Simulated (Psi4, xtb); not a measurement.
Interaction energy at the lowest point of the other level's approach curve of weakly bound pairs, at GFN1-xTB and at SAPT0.

Values in kJ/mol, from Psi4 and xtb. Where two bases are given, the first is that of GFN1-xTB. SAPT0 is a level with its own limits. The orientations were chosen at GFN2-xTB, which favours that level's own wells.

```tsv
system	basis	GFN1-xTB	SAPT0	GFN1-xTB − SAPT0
CC#N.S=C=S singlet	— / jun-cc-pVDZ	-6.2	-5.6	-0.6
O[Si](O)(O)O.[CH3][Al]([CH3])[CH3] singlet	— / jun-cc-pVDZ	-90.5	-46.9	-43.6
FB(F)F.FC(F)F singlet	— / jun-cc-pVDZ	-3.7	-5.6	1.9
CO.O=C=O singlet	— / jun-cc-pVDZ	-6.4	-8.1	1.7
CC.FF singlet	— / jun-cc-pVDZ	-1.2	-0.7	-0.6
CCl.Cl singlet	— / jun-cc-pVDZ	-8.8	-10.4	1.6
O=CO.S=C=S singlet	— / jun-cc-pVDZ	-9.8	-6.5	-3.3
Cl.Fc1c(F)c(F)c(F)c(F)c1F singlet	— / jun-cc-pVDZ	-9.7	-6.1	-3.6
C=O.O=S=O singlet	— / jun-cc-pVDZ	-24.4	-19.8	-4.5
C.CC#N singlet	— / jun-cc-pVDZ	-2.8	-2.6	-0.2
[GeH4].[SiH4] singlet	— / jun-cc-pVDZ	-11.5	-0.8	-10.7
BrBr.FB(F)F singlet	— / jun-cc-pVDZ	-2.0	-0.9	-1.1
c1ccsc1.c1ccsc1 singlet	— / jun-cc-pVDZ	-11.0	-9.3	-1.6
CC.ClB(Cl)Cl singlet	— / jun-cc-pVDZ	-5.3	-3.5	-1.7
```

Problem. What do these rows say about the size and sign of the difference from SAPT0?

Solution. The mean difference from SAPT0 is -4.7 kJ/mol (median -1.4) and the mean absolute one 5.5 kJ/mol (median 1.7); GFN1-xTB lies above in 3 and below in 11 of 14 cases. It is closest for C.CC#N singlet (-0.2), CC.FF singlet (-0.6), CC#N.S=C=S singlet (-0.6) and furthest off for O[Si](O)(O)O.[CH3][Al]([CH3])[CH3] singlet (-43.6), [GeH4].[SiH4] singlet (-10.7), C=O.O=S=O singlet (-4.5).
